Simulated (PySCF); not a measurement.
Gas-phase reaction: 3 SnBr₂ + 2 HBr ⇌ 2 SnBr₄ + SnH₂

Method: PySCF energies plus ideal-gas RRHO corrections (1 bar). † marks an energy on the PBE0/def2-TZVP geometry and frequencies. CCSD(T) freezes the core. All species are closed-shell singlets. B3LYP is the form with VWN-RPA correlation. Sn: scalar-relativistic def2 core potential, no spin-orbit coupling. Br: all electrons, no relativistic terms. SnH₂: computed as isolated molecules; such fragments, hydroxides, amides, oligomers or adducts are transient or little studied in the gas. CCSD(T) isn't extrapolated to the basis-set limit. The harmonic model lacks anharmonicity and excited electronic states, which grow with temperature; levels with a mode under 35 cm⁻¹ are left out. Soft modes under 120 cm⁻¹ make the harmonic entropy rough for SnBr₂, SnBr₄.

ΔH° and ΔS° at 298 K: B3LYP/def2-TZVP† 108 kJ, -326 J/K; BLYP/def2-TZVP† 153 kJ, -326 J/K; CCSD(T)/def2-SVP† 13 kJ, -326 J/K.

### Question
With the heat capacities included, give log10 K (1 bar) at 500, 800, 1000, 1200, 1800 K from B3LYP/def2-TZVP†, BLYP/def2-TZVP†, CCSD(T)/def2-SVP†.

### Answer
```tsv
T (K)	B3LYP/def2-TZVP†	BLYP/def2-TZVP†	CCSD(T)/def2-SVP†
500	-28.2	-32.9	-18.3
800	-23.7	-26.6	-17.5
1000	-22.1	-24.4	-17.1
1200	-21.0	-22.9	-16.8
1800	-19.0	-20.3	-16.2
```
